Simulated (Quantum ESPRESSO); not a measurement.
Field gradients of Cs2LiSbCl6 from the PAW reconstruction of the field gradient on a scalar-relativistic PBE ground state (a modified build of Quantum ESPRESSO, JTH datasets). The input of pw.x:

```
&CONTROL
  calculation = 'scf'
  prefix = 'x'
  pseudo_dir = './pseudo'
  outdir = './out'
  tprnfor = .true.
/
&SYSTEM
  ibrav = 0
  nat = 10
  ntyp = 4
  ecutwfc = 50
  ecutrho = 200
  occupations = 'fixed'
  nbnd = 43
/
&ELECTRONS
  conv_thr = 1e-11
/
ATOMIC_SPECIES
Cs 132.905 Cs.GGA_PBE-JTH.UPF
Li 6.940 Li.GGA_PBE-JTH.UPF
Sb 121.760 Sb.GGA_PBE-JTH.UPF
Cl 35.450 Cl.GGA_PBE-JTH.UPF
CELL_PARAMETERS angstrom
   -0.000000000000     5.278892850000     5.438859300000
    5.278892850000    -0.000000000000     5.438859300000
    5.278892850000     5.278892850000     0.000000000000
ATOMIC_POSITIONS crystal
Cs     0.750000000000     0.750000000000     0.750000000000
Cs     0.250000000000     0.250000000000     0.250000000000
Li     0.500000000000     0.500000000000     0.500000000000
Sb    -0.000000000000     0.000000000000    -0.000000000000
Cl     0.746787297500     0.253212702500     0.253212702500
Cl     0.253212702500     0.746787297500     0.746787297500
Cl     0.253212702500     0.746787297500     0.253212702500
Cl     0.746787297500     0.253212702500     0.746787297500
Cl     0.246328263400     0.246328263400     0.753671736600
Cl     0.753671736600     0.753671736600     0.246328263400
K_POINTS automatic
4 4 4 0 0 0
```
The cell was made here from a computed Materials Project entry: strained by +2 % along the cube axis and by -1 % across it, atoms relaxed (PBE without dispersion, pw.x of Quantum ESPRESSO, symmetry kept). The parent is Cs2LiSbCl6 in Fm-3m; whether this form has been observed was not checked. Stability against distortions was not tested.

Vzz is the sum of three terms, each taken along its main axis: the smooth valence density, the ions (nucleus and frozen core) with the augmentation charges of all other spheres, and the all-electron minus smooth density in the atom's own sphere. The split hangs on the datasets.  Cores are frozen. Against all-electron runs on small test molecules, this scheme's |Vzz| missed by −3 to −9 % on Cl. Sb had no test against all-electron runs. Spin–orbit coupling is left out, a limit on Sb.

```json
[
 {"site": "Sb (atom 4)", "smooth valence density": "0.001", "ions and other spheres": "-0.002", "own sphere": "…", "Vzz (a.u.)": "…"},
 {"site": "Cl1 (atoms 5, 6, 7, 8)", "smooth valence density": "-0.021", "ions and other spheres": "0.112", "own sphere": "…", "Vzz (a.u.)": "…"},
 {"site": "Cl2 (atoms 9, 10)", "smooth valence density": "-0.014", "ions and other spheres": "0.104", "own sphere": "…", "Vzz (a.u.)": "…"}
]
```

### Question
Fill in the missing entries.

### Answer

- Sb (atom 4), own sphere: -0.059
- Sb (atom 4), Vzz (a.u.): -0.060
- Cl1 (atoms 5, 6, 7, 8), own sphere: 1.115
- Cl1 (atoms 5, 6, 7, 8), Vzz (a.u.): 1.206
- Cl2 (atoms 9, 10), own sphere: 1.089
- Cl2 (atoms 9, 10), Vzz (a.u.): 1.179
